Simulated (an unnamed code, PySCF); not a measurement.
Reaction (SMILES): C[Si](C)(F)F -> [CH3] (CH3) + C[Si](F)F (the C-Si bond at the site shown breaks; other sites are not compared here)
Geometries: B3LYP-D3(BJ)/def2-TZVP minima from the unnamed code. Frequencies are from the unnamed code or PySCF.

Quantity: bond dissociation energy (0 K, with B3LYP-D3(BJ) harmonic zero-point energies), in kcal/mol. Correlated levels leave the core frozen unless marked. Open shells are spin-unrestricted. Spin-orbit coupling is left out. No relativistic terms. CBS(X,Y): correlation extrapolated as X^-3; Hartree-Fock from the larger set.

CCSD(T)/CBS(cc-pV(T+d)Z,cc-pV(Q+d)Z) (unnamed code) gives 97.8 kcal/mol.

Problem. Another calculation gave 89.0 kcal/mol. Which level was it?
A. B3LYP/def2-TZVPD (unnamed code)
B. B2PLYP/def2-TZVPD (unnamed code)
C. BLYP/def2-TZVPD (unnamed code)
D. wB97M-V/def2-TZVPD (unnamed code)

Solution. A, B3LYP/def2-TZVPD (unnamed code). The others give 98.4 (wB97M-V), 92.3 (B2PLYP), 85.5 (BLYP) kcal/mol.
